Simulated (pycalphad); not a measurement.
# Freezing of Zn-Cr alloys with rising Cr

Computed with pycalphad from the COST 507 light-alloy database (1999), at 1 atm. The data set is of 1999 and partly superseded. Amounts are mole fractions of atoms.

Scheil-Gulliver runs (no diffusion in the solid, steps of 2 K) beside full equilibrium.

| alloy | liquidus (°C) | Scheil, half solid (°C) | Scheil, 80 % solid (°C) | Scheil, invariant end (°C) | liquid left at that end | equilibrium solidus (°C) |
|---|---|---|---|---|---|---|
| Zn-2.35Cr (at.%) | 744 | at the invariant end | at the invariant end | 419 | 0.93 | 419 |
| Zn-3.53Cr (at.%) | 819 | at the invariant end | at the invariant end | 419 | 0.92 | 419 |
| Zn-4.7Cr (at.%) | 876 | at the invariant end | at the invariant end | 419 | 0.90 | 419 |
